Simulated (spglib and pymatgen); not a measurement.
Space group C2/m (No. 12); a = 12.202 Å, b = 3.730 Å, c = 6.430 Å, α = γ = 90.00°, β = 120.52°

| atom | site | symmetry | x | y | z |
|---|---|---|---|---|---|
| Co | 2a | 2/m | 0.0000 | 0.0000 | 0.0000 |
| Rh | 4i | m | 0.2626 | 0.0000 | 0.2799 |
| Se | 4i | m | 0.3712 | 0.0000 | 0.0267 |
| Se | 4i | m | 0.1168 | 0.0000 | 0.4456 |

Task: Generate every atomic position in the conventional cell.

Result: 14 atoms, in fractional coordinates:

| atom | x | y | z |
|---|---|---|---|
| Co | 0.0000 | 0.0000 | 0.0000 |
| Co | 0.5000 | 0.5000 | 0.0000 |
| Rh | 0.2374 | 0.5000 | 0.7201 |
| Rh | 0.2626 | 0.0000 | 0.2799 |
| Rh | 0.7374 | 0.0000 | 0.7201 |
| Rh | 0.7626 | 0.5000 | 0.2799 |
| Se | 0.1288 | 0.5000 | 0.9733 |
| Se | 0.3712 | 0.0000 | 0.0267 |
| Se | 0.6288 | 0.0000 | 0.9733 |
| Se | 0.8712 | 0.5000 | 0.0267 |
| Se | 0.1168 | 0.0000 | 0.4456 |
| Se | 0.3832 | 0.5000 | 0.5544 |
| Se | 0.6168 | 0.5000 | 0.4456 |
| Se | 0.8832 | 0.0000 | 0.5544 |

Coordinates from mp-1078249 of the Materials Project (computed, not measured). Worked out with spglib and pymatgen to 0.01 Å.
